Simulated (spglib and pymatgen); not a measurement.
Space group P6/mmm (No. 191); a = b = 5.061 Å, c = 3.397 Å, α = β = 90.00°, γ = 120.00°

| atom | site | symmetry | x | y | z |
|---|---|---|---|---|---|
| Ce | 1a | 6/mmm | 0.0000 | 0.0000 | 0.0000 |
| Hg | 2d | -6m2 | 0.3333 | 0.6667 | 0.5000 |

In the conventional cell, repeated periodically, the Hg atom at (0.3333, 0.6667, 0.5000) of the first cell is replaced by Sc; no atom relaxes.

What space group results, and how do the sites split?

Hexagonal, point group -6m2 (order 12, from 24), Pearson symbol hP3. (No energy is implied.) Sites in one of the equivalent settings:

Space group P-6m2 (No. 187); a = b = 5.061 Å, c = 3.397 Å, α = β = 90.00°, γ = 120.00°

```json
[
 {"atom": "Ce", "site": "1a", "symmetry": "-6m2", "x": "0.0000", "y": "0.0000", "z": "0.0000"},
 {"atom": "Sc", "site": "1d", "symmetry": "-6m2", "x": "0.3333", "y": "0.6667", "z": "0.5000"},
 {"atom": "Hg", "site": "1f", "symmetry": "-6m2", "x": "0.6667", "y": "0.3333", "z": "0.5000"}
]
```

The structure is the DFT-relaxed one (GGA, GGA+U or r2SCAN) of Materials Project entry mp-30506. Analysis: spglib and pymatgen, 0.01 Å.
